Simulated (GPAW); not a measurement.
Band structure of BaCuTeF (P1, 8 atoms in the cell).

```yaml
crystal:
  lattice:
    - [4.44881, 0.00000, 0.00000]
    - [0.00000, 4.44881, 0.00000]
    - [0.00000, 0.00000, 9.52665]
  atoms:
    - { symbol: Ba, position: [0.99849, 0.49046, 0.65710] }
    - { symbol: Ba, position: [0.49738, 0.99905, 0.35059] }
    - { symbol: Cu, position: [0.99236, 0.00022, 0.99814] }
    - { symbol: Cu, position: [0.48893, 0.50458, 0.99943] }
    - { symbol: Te, position: [0.50047, 0.00880, 0.83386] }
    - { symbol: Te, position: [0.02380, 0.51412, 0.15878] }
    - { symbol: F, position: [0.49094, 0.49221, 0.50062] }
    - { symbol: F, position: [0.00765, 0.99056, 0.50147] }
```

Method of the run: PBEsol, GPAW PAW datasets PBEsol (made by gpaw-setup) (plane waves; GPAW).

Settings: mode = pw; ecut = 900 eV; xc = PBEsol; kpts = 3 3 2; mesh shift (steps) = 0 0 0; occupations.name = fermi-dirac; occupations.width = 0 eV; nbands = -6; convergence.density = 1e-05 e/electron; convergence.bands = -4; symmetry.symmorphic = false; symmetry.tolerance = 0.0005; maxiter = 100; bandpath_npoints = 40.

The starting cell comes from a database of computed structures (which also holds hypothetical and non-ambient phases and stackings), without a prior relaxation at this level. Its atoms were displaced at random from the sites of space group no. 129. Spin-orbit coupling is off.

### Question
Predict the gap along the standard path and the places of the band edges.

### Answer
The gap along the path is 1.05 eV, direct at Γ to within 0.01 eV.

Levels in eV from the top of the valence band on the SCF mesh, bands 31 to 38:
| point | 31 | 32 | 33 | 34 | 35 | 36 | 37 | 38 |
|---|---|---|---|---|---|---|---|---|
| Γ | -1.58 | -0.65 | -0.03 | 0.00 | 1.05 | 1.60 | 1.89 | 2.28 |
| X | -0.94 | -0.92 | -0.71 | -0.60 | 1.91 | 1.94 | 2.55 | 2.60 |
| M | -1.88 | -1.87 | -1.48 | -1.47 | 2.15 | 2.23 | 2.82 | 2.82 |
| Z | -1.58 | -0.78 | -0.05 | -0.01 | 1.25 | 1.69 | 2.00 | 2.39 |
| R | -0.88 | -0.86 | -0.70 | -0.59 | 2.02 | 2.05 | 2.64 | 2.65 |
| A | -1.88 | -1.87 | -1.48 | -1.47 | 2.65 | 2.69 | 2.84 | 2.85 |
